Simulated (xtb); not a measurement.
H₁₂CoO₆ (SMILES [OH2]->[Co+2](<-[OH2])(<-[OH2])(<-[OH2])(<-[OH2])<-[OH2]), charge +2, quartet, from a rough starting geometry (GFN-xTB shapes and energies of metal compounds can be far from the true ones); GFN2-xTB (xtb).

Here is a job for xtb.
```
$ xtb mol.xyz --gfn 2 --chrg 2 --uhf 3 --opt vtight --json

# file mol.xyz
19

Co     0.00675253    -0.02518069     0.00843401
O      1.45514045    -0.75650183    -1.35086399
H      2.39791428    -0.51683031    -1.51152721
H      1.32401151    -1.51493568    -2.02227494
O     -1.39368602     0.84300780     1.39894869
H     -1.07856883     1.45035263     2.09013376
H     -2.10017617     0.34812541     1.82612132
O     -1.41127027     0.43491484    -1.60813801
H     -1.16307009     0.70635003    -2.44197120
H     -2.32305591     0.61333649    -1.43200054
O     -0.89350554    -2.01844233     0.20431751
H     -1.56583945    -2.25815592     0.70918001
H     -0.86016205    -2.65251973    -0.52471242
O      0.82417317     2.01997768    -0.12446358
H      0.23394324     2.77407013    -0.16342672
H      1.77593860     2.20141989    -0.54784459
O      1.26603695    -0.42740268     1.71630962
H      1.45143737    -1.39601892     1.92956352
H      2.04155828     0.02384112     2.01412848
```

### Question
Predict the main parts of the log of this xtb run.

### Answer

```
   ID    Z sym.   atoms
    1   27 Co     1
    2    8 O      2, 5, 8, 11, 14, 17
    3    1 H      3, 4, 6, 7, 9, 10, 12, 13, 15, 16, 18, 19

           -------------------------------------------------
          |                Calculation Setup                |
           -------------------------------------------------

molecular fragmentation (1/2 indicates fragments):
1111111112222222222
# atoms in fragment 1/2:     9    10
 fragment masses (1/2) :      111.97       55.05
CMA distance (Bohr)    :   1.874
constraining FC (au)   :  0.0500

           -------------------------------------------------
          |                 G F N 2 - x T B                 |
           -------------------------------------------------

          ...................................................
          :                      SETUP                      :
          :.................................................:
          :  # basis functions                  46          :
          :  # atomic orbitals                  45          :
          :  # shells                           27          :
          :  # electrons                        55          :
          :  max. iterations                   250          :
          :  Hamiltonian                  GFN2-xTB          :
          :  restarted?                      false          :
          :  GBSA solvation                  false          :
          :  PC potential                    false          :
          :  electronic temp.          300.0000000     K    :
          :  accuracy                    1.0000000          :
          :  -> integral cutoff          0.2500000E+02      :
          :  -> integral neglect         0.1000000E-07      :
          :  -> SCF convergence          0.1000000E-05 Eh   :
          :  -> wf. convergence          0.1000000E-03 e    :
          :  Broyden damping             0.4000000          :
          :  net charge                          2          :
          :  unpaired electrons                  3          :
          ...................................................

 iter      E             dE          RMSdq      gap      omega  full diag
   1    -33.4211308 -0.334211E+02  0.496E+00    7.07       0.0  T
   2    -33.4353721 -0.142413E-01  0.281E+00    6.57       1.0  T
   3    -33.4366627 -0.129065E-02  0.418E-01    6.39       1.0  T
   4    -33.4371353 -0.472585E-03  0.898E-02    6.44       1.0  T
[...]
 * total energy  :   -33.2540080 Eh     change       -0.2433105E-05 Eh
 * total energy  :   -33.2540088 Eh     change       -0.8073135E-06 Eh
 * total energy  :   -33.2540108 Eh     change       -0.1986706E-05 Eh
 * total energy  :   -33.2540103 Eh     change        0.5222794E-06 Eh
 * total energy  :   -33.2540114 Eh     change       -0.1131743E-05 Eh
 * total energy  :   -33.2540115 Eh     change       -0.7339039E-07 Eh
 * total energy  :   -33.2540130 Eh     change       -0.1495554E-05 Eh
 * total energy  :   -33.2540128 Eh     change        0.1422177E-06 Eh
 * total energy  :   -33.2540132 Eh     change       -0.3683767E-06 Eh
 * total energy  :   -33.2540132 Eh     change       -0.2444105E-07 Eh
 * total energy  :   -33.2540133 Eh     change       -0.1251405E-06 Eh
 * total energy  :   -33.2540134 Eh     change       -0.5593488E-07 Eh
   *** GEOMETRY OPTIMIZATION CONVERGED AFTER 68 ITERATIONS ***
         :: total energy             -33.254013392310 Eh    ::
[...]
largest (>0.10) Wiberg bond orders for each atom

 ---------------------------------------------------------------------------
     #   Z sym  total        # sym  WBO       # sym  WBO       # sym  WBO
 ---------------------------------------------------------------------------
     1  27 Co   2.433 --    14 O    0.396    11 O    0.395     2 O    0.395
                             8 O    0.395     5 O    0.395    17 O    0.395
     2   8 O    2.158 --     3 H    0.862     4 H    0.861     1 Co   0.395
     3   1 H    0.869 --     2 O    0.862
     4   1 H    0.868 --     2 O    0.861
     5   8 O    2.158 --     7 H    0.862     6 H    0.861     1 Co   0.395
     6   1 H    0.868 --     5 O    0.861
     7   1 H    0.869 --     5 O    0.862
     8   8 O    2.158 --    10 H    0.862     9 H    0.861     1 Co   0.395
     9   1 H    0.868 --     8 O    0.861
    10   1 H    0.869 --     8 O    0.862
    11   8 O    2.158 --    12 H    0.862    13 H    0.861     1 Co   0.395
    12   1 H    0.869 --    11 O    0.862
    13   1 H    0.868 --    11 O    0.861
    14   8 O    2.158 --    16 H    0.862    15 H    0.861     1 Co   0.396
    15   1 H    0.868 --    14 O    0.861
    16   1 H    0.869 --    14 O    0.862
    17   8 O    2.158 --    18 H    0.862    19 H    0.861     1 Co   0.395
    18   1 H    0.869 --    17 O    0.862
    19   1 H    0.868 --    17 O    0.861
 ---------------------------------------------------------------------------

Topologies differ in total number of bonds
Writing topology from bond orders to xtbtopo.mol

molecular dipole:
                 x           y           z       tot (Debye)
 q only:       -0.003      -0.030       0.034
   full:       -0.004      -0.030       0.034       0.116
molecular quadrupole (traceless):
                xx          xy          yy          xz          yz          zz
 q only:        0.326      -0.147      -0.050      -0.198      -0.525      -0.276
  q+dip:        0.717      -0.327      -0.095      -0.427      -1.154      -0.622
   full:        0.710      -0.322      -0.096      -0.422      -1.139      -0.614

optimized geometry written to: xtbopt.xyz

           -------------------------------------------------
          | TOTAL ENERGY              -33.254013392310 Eh   |
          | GRADIENT NORM               0.000021490282 Eh/α |
          | HOMO-LUMO GAP               6.842078310189 eV   |
           -------------------------------------------------

normal termination of xtb
```
